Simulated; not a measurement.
Excitons in LiMgBN2 (I-4m2).

The structure is tetragonal, space group I-4m2 (No. 119). Conventional cell: a = 3.819 Å, b = 3.819 Å, c = 8.887 Å, α = 90.00°, β = 90.00°, γ = 90.00°. Nearest to Li lie 4 N at 2.10 Å. Nearest to Mg lie 4 N at 2.10 Å. Nearest to B lie 2 N at 1.34 Å. Nearest to N lie 1 B at 1.34 Å and 2 Li at 2.10 Å and 2 Mg at 2.10 Å. Farther neighbours and most contacts between anions are not listed.

```yaml
crystal:
  lattice:
    - [-1.90966, 1.90966, 4.44352]
    - [1.90966, -1.90966, 4.44352]
    - [1.90966, 1.90966, -4.44352]
  atoms:
    - { symbol: Li, position: [0.25000, 0.75000, 0.50000] }
    - { symbol: Mg, position: [0.75000, 0.25000, 0.50000] }
    - { symbol: B, position: [0.50000, 0.50000, 0.00000] }
    - { symbol: N, position: [0.65126, 0.65126, 0.00000] }
    - { symbol: N, position: [0.34874, 0.34874, 0.00000] }
```

The cell and positions are those that the Materials Project relaxed with its own functionals (PBE, PBE+U or r2SCAN), kept fixed.

A Bethe-Salpeter run (PBE orbitals; 8×8×8 mesh, bands v4 to c4, scissors 1.786 eV, screening to 150 eV, broadening 0.15 eV) has a direct gap of 5.33 eV among its transition levels and RPA ε∞ of 2.62 and 3.51.

Question: How strongly is the lowest exciton bound, is it bright, and where is the triplet?

The lowest singlet lies at 4.324 eV, 1.007 eV below the direct gap of 5.331 eV and is weakly allowed. The lowest triplet lies 106 meV below the lowest singlet; electron-hole exchange lifts the singlet. Averaged over the axes and within the window, the tallest peak of ε₂ lies at 9.2 eV without the electron-hole interaction and at 7.2 eV with it (not always the same feature), and its height goes from 5.6 to 6.5; the share of the area under ε₂ that lies below the direct gap goes from 1 % (broadening alone) to 5 %. One cell of this mesh carries a screened Coulomb term of about 0.44 eV (Madelung constant of a cube times e² over ε∞ and the supercell's size, a rough estimate for this lattice), and the binding is 2.3 times that, so the term does not set it; only a second mesh can show it settled.

Limits: static screening, a rigid shift from a G0W0 run not at the basis limit.

Cost of the run (G0W0 and BSE, PBE, LiMgBN2, 5 atoms, k-mesh 8×8×8, cutoff 420 eV, 105 empty bands, screening cutoff 150 eV, plasmon pole): 2.4 min of wall time on 1 × NVIDIA H100 80GB HBM3 (shared by up to 6 runs) with 3 threads of AMD EPYC 7R13 (Zen 3), shared host.

[Paths, hosts, dates, memory and timing lines, banners, echoed tables and standing remarks are left out of the program output.]

[Logs are printed without paths, hosts, clocks, repeated set-up lines and the standing remarks that a program may print on its own settings, such as how far it seeks lower states.]

[Runs of the session that timed out or met a known fault of the program may be left out.]

[Cells called generated may have been cut or substituted from an entry of the Crystallography Open Database or the Materials Project.]

[Hosts, paths, dates, database ids (printed as entryN), source tags and the programs' standing remarks are cut or masked in the printed files.]
